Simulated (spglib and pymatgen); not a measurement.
# NdAlSi: one structure

Space group P-6m2 (No. 187); a = 4.211 Å, b = 4.211 Å, c = 4.244 Å, α = 90.00°, β = 90.00°, γ = 120.00°

```csv
atom,site,symmetry,x,y,z
Nd,1a,-6m2,0.0000,0.0000,0.0000
Al,1f,-6m2,0.6667,0.3333,0.5000
Si,1d,-6m2,0.3333,0.6667,0.5000
```

### Question
Which lines does a powder of this crystal give with Mo Kα radiation (λ = 0.71073 Å)?

### Answer
Simulated powder pattern, Mo Kα, λ = 0.71073 Å (kinematic, ideal powder, no thermal factors, no anomalous dispersion; the 30 strongest lines at most, above 1 %, up to 2θ = 45°):

```
2θ (°)  I/Imax (%)         hkl
------  ----------  ----------
9.61            11      (0001)
11.18           44  (1 0 -1 0)
14.76          100  (1 0 -1 1)
19.28           11      (0002)
19.43           33  (1 1 -2 0)
21.72          9.5  (1 1 -2 1)
22.35           15  (1 0 -1 2)
22.48          7.4  (2 0 -2 0)
24.49           25  (2 0 -2 1)
27.51           24  (1 1 -2 2)
29.78          6.4  (2 0 -2 2)
29.88          6.3  (2 1 -3 0)
31.26           12  (1 0 -1 3)
31.46           23  (2 1 -3 1)
34.00          6.1  (3 0 -3 0)
35.23          2.2  (1 1 -2 3)
35.41          2.2  (3 0 -3 1)
35.81          7.2  (2 1 -3 2)
37.08          6.9  (2 0 -2 3)
39.14          1.3      (0004)
39.38          7.5  (3 0 -3 2)
39.46          3.7  (2 2 -4 0)
40.71          1.4  (2 2 -4 1)
40.83          2.4  (1 0 -1 4)
41.14          2.3  (3 1 -4 0)
42.20          8.9  (2 1 -3 3)
42.35          8.8  (3 1 -4 1)
44.06          5.1  (1 1 -2 4)
44.27          5.0  (2 2 -4 2)
```

Coordinates from mp-1220155 of the Materials Project (computed, not measured). Analysis: spglib and pymatgen, 0.01 Å.
